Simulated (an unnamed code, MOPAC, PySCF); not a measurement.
Isomers of H4Si2: 1 is [SiH2]=[SiH2], 2 is [SiH][SiH3]; one conformer of each (the lowest of an xTB search), B3LYP-D3(BJ)/def2-TZVP minima.
Isomer 1 (charge 0, multiplicity 1):
```xyz
6

Si     1.05522    -0.00181     0.22746
Si    -1.05522     0.00185    -0.22746
H      1.83703     1.23819     0.03599
H      1.84885    -1.22026    -0.03905
H     -1.84895     1.22024     0.03906
H     -1.83694    -1.23821    -0.03600
```
Isomer 2 (charge 0, multiplicity 1):
```tsv
atom	x (Å)	y (Å)	z (Å)
Si	1.6749	-0.7839	-0.3982
Si	-0.5832	-0.0484	-0.0726
H	2.1351	0.4154	0.4211
H	-0.7407	1.3264	-0.6232
H	-0.8803	0.0040	1.3858
H	-1.6058	-0.9135	-0.7130
```

No zero-point or thermal terms.

Cores are frozen in the correlated methods. CBS: X⁻³ extrapolation of the correlation energy, Hartree–Fock from the larger set. Rows in 3-21G, 6-31G*, LANL2DZ, STO-3G carry no dispersion term and start afresh at each structure (6-31G* with six Cartesian d functions). LANL2DZ brings its own core potentials from Na on. The state reached by PM7 isn't checked; PM7 holds dispersion and hydrogen-bond terms.

Programs: unnamed code; MOPAC for PM7 (differences of heats of formation); PySCF for 3-21G rows, 6-31G* rows, LANL2DZ rows, STO-3G rows, the dispersion terms. Values without a source in brackets are computed.

Other levels give for the electronic energy of isomer 2 less that of isomer 1: PBE/def2-TZVPP 9.61; B3LYP/def2-TZVPP 6.35; B3LYP-D3(BJ)/def2-TZVPP 6.75; wB97M-V/def2-TZVPP 3.76; CCSD(T)/CBS(cc-pV(T+d)Z, cc-pV(Q+d)Z) 7.69 kcal/mol.

Question: What do these common cheap choices give for the same quantity: PM7, HF/STO-3G, HF/3-21G, BP86/6-31G*, B3LYP/3-21G, B3LYP/6-31G*, B3LYP/LANL2DZ, M06-2X/6-31G*?

Answer: PM7 32.64; HF/STO-3G -25.91; HF/3-21G 0.64; BP86/6-31G* 8.61; B3LYP/3-21G 8.92; B3LYP/6-31G* 5.68; B3LYP/LANL2DZ 12.12; M06-2X/6-31G* 3.98 kcal/mol. They span -25.91 to 32.64 kcal/mol.
